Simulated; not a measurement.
def2 core potentials replace the inner electrons of Pb.

Species: lead(II) phthalocyanine (charge 0, multiplicity 1).

Give a relaxed geometry from the program with PBE-D3(BJ)/def2-SVP.

the end point of this relaxation.
Z-matrix (Å, degrees):
```
Pb
N 1 2.3972
C 2 1.3775 1 123.29
N 3 1.3348 2 127.94 1 -28.06
C 4 1.3348 3 124.98 2 -7.31
C 2 1.3775 3 109.72 4 173.08
N 6 1.3348 2 127.94 3 -173.08
C 7 1.3348 6 124.98 2 7.31
N 8 1.3775 7 127.94 6 -7.31
C 9 1.3775 8 109.72 7 173.08
N 10 1.3348 9 127.94 8 -173.08
C 11 1.3348 10 124.98 9 7.31
N 12 1.3775 11 127.94 10 -7.30
C 13 1.3775 12 109.72 11 173.08
N 14 1.3348 13 127.94 12 -173.08
C 15 1.3348 14 124.98 13 7.31
N 16 1.3775 15 127.94 14 -7.31
C 16 1.4677 15 123.30 14 167.89
C 18 1.4019 16 132.37 15 3.26
H 19 1.0998 18 120.32 16 1.73
C 19 1.4035 20 121.98 18 179.98
H 21 1.1007 19 119.62 20 0.56
C 21 1.4147 22 119.19 19 179.67
H 23 1.1007 21 119.19 22 0.00
C 23 1.4035 24 119.62 21 179.67
H 25 1.0998 23 121.98 24 -0.56
C 25 1.4019 26 120.32 23 179.98
C 6 1.4677 7 123.30 8 -167.90
C 28 1.4019 6 132.37 7 -3.26
H 29 1.0998 28 120.32 6 -1.73
C 29 1.4035 30 121.98 28 -179.98
H 31 1.1007 29 119.62 30 -0.56
C 31 1.4147 32 119.19 29 -179.68
H 33 1.1007 31 119.19 32 0.00
C 33 1.4035 34 119.62 31 -179.68
H 35 1.0998 33 121.98 34 0.56
C 35 1.4019 36 120.32 33 -179.98
C 10 1.4677 11 123.30 12 -167.90
C 38 1.4019 10 132.37 11 -3.26
H 39 1.0998 38 120.32 10 -1.73
C 39 1.4035 40 121.98 38 -179.98
H 41 1.1007 39 119.62 40 -0.56
C 41 1.4147 42 119.19 39 -179.67
H 43 1.1007 41 119.19 42 0.00
C 43 1.4035 44 119.62 41 -179.68
H 45 1.0998 43 121.98 44 0.56
C 45 1.4019 46 120.32 43 -179.98
C 14 1.4677 15 123.30 16 -167.90
C 48 1.4019 14 132.37 15 -3.27
H 49 1.0998 48 120.32 14 -1.73
C 49 1.4035 50 121.98 48 -179.98
H 51 1.1007 49 119.62 50 -0.56
C 51 1.4147 52 119.19 49 -179.67
H 53 1.1007 51 119.19 52 0.00
C 53 1.4035 54 119.62 51 -179.68
H 55 1.0998 53 121.98 54 0.56
C 55 1.4019 56 120.32 53 -179.98
```
